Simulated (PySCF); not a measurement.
Gas-phase reaction: 2 SiH4 + C5H8 (cyclic) ⇌ 2 CH3SiH2 + C3H6 (cyclic)

Computed with PySCF (xtb for GFN2) and rigid-rotor harmonic-oscillator thermochemistry at 1 bar. † marks an energy on the PBE0/def2-TZVP geometry and frequencies; other levels use their own. CCSD(T) freezes the core. 6-31G* has spherical d functions here. Open shells (unrestricted): CH3SiH2 (multiplicity 2); the rest are closed-shell singlets. GFN2 has no spin-polarisation term. B3LYP is the form with VWN-RPA correlation. CH3SiH2: computed as isolated molecules; such fragments, hydroxides, amides, oligomers or adducts are transient or little studied in the gas. CCSD(T) isn't extrapolated to the basis-set limit. The harmonic model lacks anharmonicity and excited electronic states, which grow with temperature; levels with a mode under 35 cm⁻¹ are left out. Internal rotation in CH3SiH2 is treated as a harmonic vibration of one conformer, which makes the entropy rough.

ΔH° and ΔS° at 298 K: B3LYP/6-31G* 230 kJ, 74 J/K; B3LYP/def2-TZVP† 225 kJ, 74 J/K; CCSD(T)/def2-SVP† 253 kJ, 74 J/K; GFN2-xTB 415 kJ, 73 J/K; HF/6-31G* 185 kJ, 73 J/K; PBE/def2-TZVP† 203 kJ, 74 J/K.

### Question
With the heat capacities included, give log10 K (1 bar) at 600, 800, 1000, 1400, 1800 K from B3LYP/6-31G*, B3LYP/def2-TZVP†, CCSD(T)/def2-SVP†, GFN2-xTB, HF/6-31G*, PBE/def2-TZVP†.

### Answer
| T (K) | B3LYP/6-31G* | B3LYP/def2-TZVP† | CCSD(T)/def2-SVP† | GFN2-xTB | HF/6-31G* | PBE/def2-TZVP† |
|---|---|---|---|---|---|---|
| 600 | -16.1 | -15.6 | -18.1 | -32.3 | -12.2 | -13.7 |
| 800 | -11.0 | -10.7 | -12.5 | -23.2 | -8.1 | -9.3 |
| 1000 | -8.0 | -7.7 | -9.2 | -17.8 | -5.6 | -6.6 |
| 1400 | -4.5 | -4.3 | -5.4 | -11.7 | -2.9 | -3.5 |
| 1800 | -2.7 | -2.5 | -3.3 | -8.3 | -1.3 | -1.8 |
